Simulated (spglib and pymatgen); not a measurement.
```
CELL_PARAMETERS angstrom
      9.90116     0.00000     0.00000
     -4.95058     8.57466     0.00000
      0.00000     0.00000     3.57632
ATOMIC_POSITIONS crystal
  Ti 0.51100 0.64221 0.75000
  Ti 0.48900 0.35779 0.25000
  Ti 0.86879 0.51100 0.25000
  Ti 0.13121 0.48900 0.75000
  Ti 0.35779 0.86879 0.75000
  Ti 0.64221 0.13121 0.25000
  Se 0.64810 0.95120 0.75000
  Se 0.35190 0.04880 0.25000
  Se 0.69690 0.64810 0.25000
  Se 0.30310 0.35190 0.75000
  Se 0.04880 0.69690 0.75000
  Se 0.95120 0.30310 0.25000
  Se 0.33333 0.66667 0.25000
  Se 0.66667 0.33333 0.75000
```

### Question
Compute the reciprocal basis b1, b2, b3 (a_i·b_j = 2π δ_ij).

### Answer
rows in 1/Å:
```
0.6346  0.3664  0.0000
0.0000  0.7328  0.0000
0.0000  0.0000  1.7569
```

Zone volume 0.8170 Å⁻³.

### Question
How many irreducible k-points remain of a Γ-centred 4×4×9 mesh, with time reversal?

### Answer
20 of 144.

The structure is the DFT-relaxed one (GGA, GGA+U or r2SCAN) of Materials Project entry mp-9227. (spglib and pymatgen; tolerance 0.01 Å.)
